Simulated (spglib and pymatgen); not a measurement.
SrO2 structure problem

An unreduced description of a crystal follows.

```yaml
crystal:
  lattice:
    - [-2.67711, -2.57605, 10.26780]
    - [-6.85035, -0.80361, -6.86913]
    - [-5.00780, -4.09466, 2.22407]
  atoms:
    - { symbol: O, position: [0.32852, 0.40863, 0.92720] }
    - { symbol: O, position: [0.25966, 0.83977, 0.99606] }
    - { symbol: O, position: [0.61135, 0.15133, 0.64437] }
    - { symbol: O, position: [0.11778, 0.40863, 0.63794] }
    - { symbol: O, position: [0.76609, 0.09707, 0.98963] }
    - { symbol: O, position: [0.32035, 0.15133, 0.43537] }
    - { symbol: O, position: [0.04892, 0.83977, 0.70680] }
    - { symbol: O, position: [0.05709, 0.09707, 0.19863] }
    - { symbol: Sr, position: [0.69434, 0.48324, 0.56138] }
    - { symbol: Sr, position: [0.90118, 0.48324, 0.85454] }
    - { symbol: Sr, position: [0.68310, 0.76516, 0.07262] }
    - { symbol: Sr, position: [0.47626, 0.76516, 0.77946] }
```

### Question
Determine the space group and list the independent atoms.

### Answer
Orthorhombic, point group mmm, Pearson symbol oP12; the primitive cell holds 12 atoms. Sites, in one of the equivalent choices of origin:

Space group Pnma (No. 62); a = 8.5112 Å, b = 4.9470 Å, c = 4.7242 Å, α = β = γ = 90.00°

```
atom  site  symmetry       x       y       z
----  ----  --------  ------  ------  ------
Sr      4c       .m.  0.1466  0.2500  0.1090
O       4c       .m.  0.3554  0.2500  0.4656
O       4c       .m.  0.1045  0.7500  0.2771
```

Structure: Materials Project mp-726705, relaxed with DFT. Worked out with spglib and pymatgen to 0.01 Å.
